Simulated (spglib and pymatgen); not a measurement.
Simulated powder pattern, Co Kα, λ = 1.79026 Å (kinematic, ideal powder, no thermal factors, no anomalous dispersion; the 14 strongest lines at most, above 1 %, up to 2θ = 90°):

```tsv
2θ (°)	I/Imax (%)
24.73	25
26.75	93
29.68	58
32.56	67
33.84	64
34.96	100
35.11	28
38.23	36
39.53	25
39.75	22
47.61	33
48.57	27
53.34	26
62.00	33
```

To which candidate does the pattern belong?
A. Mn2PO4F, C2/c (No. 15), a = 13.6244 Å, b = 6.6014 Å, c = 10.2418 Å, α = γ = 90.00°, β = 120.15°
B. CdMoPO6, P2₁/c (No. 14), a = 4.9877 Å, b = 8.6767 Å, c = 11.8404 Å, α = γ = 90.00°, β = 109.00°
C. CdPHO3, R-3, hexagonal axes (No. 148), a = b = 13.5610 Å, c = 8.4138 Å, α = β = 90.00°, γ = 120.00°
D. Cd2PO4F, C2/c (No. 15), a = 14.1659 Å, b = 6.8123 Å, c = 10.7333 Å, α = γ = 90.00°, β = 121.39°

D, Cd2PO4F, C2/c (No. 15), a = 14.1659 Å, b = 6.8123 Å, c = 10.7333 Å, α = γ = 90.00°, β = 121.39°

Other candidates: CdMoPO6, DFT-relaxed, Materials Project mp-553877; CdPHO3, DFT-relaxed, Materials Project mp-1204110; Mn2PO4F, DFT-relaxed, Materials Project mp-18822.

The structure is the DFT-relaxed one (GGA, GGA+U or r2SCAN) of Materials Project entry mp-557910. Analysis: spglib and pymatgen, 0.01 Å.
